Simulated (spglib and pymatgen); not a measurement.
This cell was written in a non-standard basis with a shifted origin.

```xyz
4
Lattice="-3.1759 -2.6273 -1.2166 -2.7599 3.6400 -0.6560 -1.6917 1.1877 -2.5251" Properties=species:S:1:pos:R:3 pbc="T T T"
Be    -5.6097     1.2218    -1.8676
Be    -4.2297    -0.5982    -1.5397
Be    -3.3318     1.6254    -1.0954
Ir    -1.9518    -0.1946    -0.7674
```

### Question
What is the symmetry of this crystal? Give space group, standard cell and sites.

### Answer
Tetragonal, point group 4/mmm, Pearson symbol tI8; the primitive cell holds 4 atoms. Sites, in one of the equivalent choices of origin:

Space group I4/mmm (No. 139); a = 3.263 Å, b = 3.263 Å, c = 7.251 Å, α = 90.00°, β = 90.00°, γ = 90.00°

| atom | site | symmetry | x | y | z |
|---|---|---|---|---|---|
| Be | 4d | -4m2 | 0.0000 | 0.5000 | 0.2500 |
| Be | 2b | 4/mmm | 0.0000 | 0.0000 | 0.5000 |
| Ir | 2a | 4/mmm | 0.0000 | 0.0000 | 0.0000 |

Structure: Materials Project mp-862714, relaxed with DFT. Analysis: spglib and pymatgen, 0.01 Å.
